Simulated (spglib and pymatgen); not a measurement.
Space group Fm-3m (No. 225); a = 11.0482 Å, b = 11.0482 Å, c = 11.0482 Å, α = 90.00°, β = 90.00°, γ = 90.00°

```
atom  site  symmetry       x       y       z
----  ----  --------  ------  ------  ------
V      24e      4m.m  0.0000  0.0000  0.1908
Si     24d      m.mm  0.0000  0.2500  0.2500
Si      4b      m-3m  0.5000  0.5000  0.5000
Ni     32f       .3m  0.1659  0.1659  0.1659
Ni     32f       .3m  0.3825  0.3825  0.3825
```

Problem. Which reflections appear in the electron diffraction pattern down [1 -1 0]?

Solution. one of each Friedel pair, out to 0.54 1/Å (kinematic intensities, thin crystal, no double diffraction; above 0.5 % of the strongest):

```json
[
 {"hkl": "002", "g (1/Å)": "0.181", "d (Å)": "5.524", "I (%)": "1.5"},
 {"hkl": "004", "g (1/Å)": "0.362", "d (Å)": "2.762", "I (%)": "3.3"},
 {"hkl": "331", "g (1/Å)": "0.395", "d (Å)": "2.535", "I (%)": "1.7"},
 {"hkl": "3 3 -1", "g (1/Å)": "0.395", "d (Å)": "2.535", "I (%)": "1.7"},
 {"hkl": "224", "g (1/Å)": "0.443", "d (Å)": "2.255", "I (%)": "9.4"},
 {"hkl": "2 2 -4", "g (1/Å)": "0.443", "d (Å)": "2.255", "I (%)": "9.4"},
 {"hkl": "333", "g (1/Å)": "0.470", "d (Å)": "2.126", "I (%)": "62"},
 {"hkl": "3 3 -3", "g (1/Å)": "0.470", "d (Å)": "2.126", "I (%)": "62"},
 {"hkl": "115", "g (1/Å)": "0.470", "d (Å)": "2.126", "I (%)": "22"},
 {"hkl": "1 1 -5", "g (1/Å)": "0.470", "d (Å)": "2.126", "I (%)": "22"},
 {"hkl": "440", "g (1/Å)": "0.512", "d (Å)": "1.953", "I (%)": "100"},
 {"hkl": "442", "g (1/Å)": "0.543", "d (Å)": "1.841", "I (%)": "1.4"},
 {"hkl": "4 4 -2", "g (1/Å)": "0.543", "d (Å)": "1.841", "I (%)": "1.4"},
 {"hkl": "006", "g (1/Å)": "0.543", "d (Å)": "1.841", "I (%)": "33"}
]
```

The structure is the DFT-relaxed one (GGA, GGA+U or r2SCAN) of Materials Project entry mp-636953. Worked out with spglib and pymatgen to 0.01 Å.
